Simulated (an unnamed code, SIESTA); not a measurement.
# CaPbF6 (P1, 8 atoms in the cell) computed with different codes at matched settings

Relaxation of cell and atoms.

```
CaPbF6
1.0
    0.00000     4.31698     4.31698
    4.31698     0.00000     4.31698
    4.31698     4.31698     0.00000
Ca Pb F
1 1 6
Direct
  0.49712   0.49737   0.50273
  0.00286   0.00394   0.99268
  0.76011   0.75670   0.24220
  0.23339   0.24173   0.76101
  0.23374   0.76014   0.76066
  0.76277   0.23862   0.24388
  0.76050   0.24299   0.75617
  0.24951   0.75851   0.24069
```

Shared settings, as the unnamed code writes them: kpoints.mp_grid.grid = 3 3 3; scf.occupations.method = fermi_dirac; scf.occupations.width = 0.0007 Ry. Potentials and cutoffs stand in the table.

| code | model | final volume (Å³/atom) | gap on the mesh (eV) | cutoff |
|---|---|---|---|---|
| unnamed code | PBEsol, PAW files made with PBE | 20.02 | 3.680 | 30.9 Ry |
| SIESTA | GGA PBEsol, numerical atomic orbitals TZP, PseudoDojo PBEsol standard norm-conserving potentials (rewritten from UPF to PSML) | 19.97 | 3.353 | grid 350 Ry |

Gaps are read on the mesh.

On the unnamed code's run: spin-orbit coupling is off.

The spread over the programs that give each value: final volume within 0.05 Å³/atom; gap on the mesh within 0.327 eV.

SIESTA uses small atom-centred bases, whose incompleteness enters pressures, forces and empty levels differently from a plane-wave cutoff. The programs treat the finite-basis stress differently while the cell relaxes: the unnamed code adds an estimate of it.

The starting cell comes from a database of computed structures (which also holds hypothetical and non-ambient phases and stackings), without a prior relaxation at this level. Its atoms were displaced at random from the sites of space group no. 225.

Keys are those of the unnamed code.
